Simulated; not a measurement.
The crystal is WSi2N4/WSi2N4 (MoSi2N4 type bilayer).

The cell holds 14 atoms: 2 W, 8 N and 4 Si. Its edges and angles: a = 2.882 Å, b = 2.882 Å, c = 57.600 Å, α = 90.0°, β = 90.0°, γ = 120.0°. It derives from N4Si2W1. Regions: layer 1 (WSi2N4), 7 atoms (1 W, 4 N and 2 Si); layer 2 (WSi2N4), 7 atoms (1 W, 4 N and 2 Si). Vacuum lies along c.

```xyz
14
Lattice="2.8823 0.0000 0.0000 -1.4412 2.4961 0.0000 0.0000 0.0000 57.6000" Properties=species:S:1:pos:R:3
W     0.0000    0.0000   23.6930
N     0.0000    1.6641   24.9350
N     0.0000    1.6641   22.4502
Si    0.0000    1.6641   26.6688
Si    0.0000    1.6641   20.7152
N     1.4412    0.8320   27.1732
N     1.4412    0.8320   20.2070
W     0.0000    1.6641   33.9070
N     0.0000    0.0000   35.1498
N     0.0000    0.0000   32.6650
Si    0.0000    0.0000   36.8848
Si    0.0000    0.0000   30.9312
N     1.4412    0.8320   37.3930
N     1.4412    0.8320   30.4268
```

The structure was relaxed with PBEsol-D3(BJ). In the band run's own cell and settings the largest force is 0.09 eV/Å. The runs that relaxed it are not among those shown. Spin-orbit coupling is left out unless a run names it.

Gaps computed with an electronic-structure code without a self-energy: PBEsol 2.05 eV.

**Question.** Estimate the G0W0@PBEsol gap with 9×9×1 mesh, 611 empty bands, screening to 75 eV, PAW set soft_1 files.

About 2.89 eV: on its mesh the run moves the gap from 2.05 eV by +0.83 eV. Bands and cutoff are finite, so the gap is not at the basis limit. The miss can reach some tenths of an eV and take either sign; the mesh is an error of its own. The mesh in the plane is coarse for a sheet; gap and any exciton binding can still move on denser ones. The many-body steps are scalar-relativistic: spin-orbit coupling is not in them.

Wall times in the study that this comes from, which may hold more runs than are used here (PBEsol, Si2WN4, 14 atoms, k-mesh 9×9×1, cutoff 420 eV), all on 1 × NVIDIA H100 80GB HBM3 (shared by up to 6 runs) with 3 threads of AMD EPYC 7R13 (Zen 3), shared host:

| run | empty bands | screening cutoff | frequencies | wall time |
| --- | --- | --- | --- | --- |
| SCF and bands | – | – | – | 13 s |
| G0W0 | 611 | 75 eV | contour deformation | 3.6 min |

[Paths, hosts, dates, memory and timing lines, banners, echoed tables and standing remarks are left out of the program output.]

[Logs are printed without paths, hosts, clocks, repeated set-up lines and the standing remarks that a program may print on its own settings, such as how far it seeks lower states.]

[Runs of the session that timed out or met a known fault of the program may be left out.]

[Cells called generated may have been cut or substituted from an entry of the Crystallography Open Database or the Materials Project.]

[Hosts, paths, dates, database ids (printed as entryN), source tags and the programs' standing remarks are cut or masked in the printed files.]
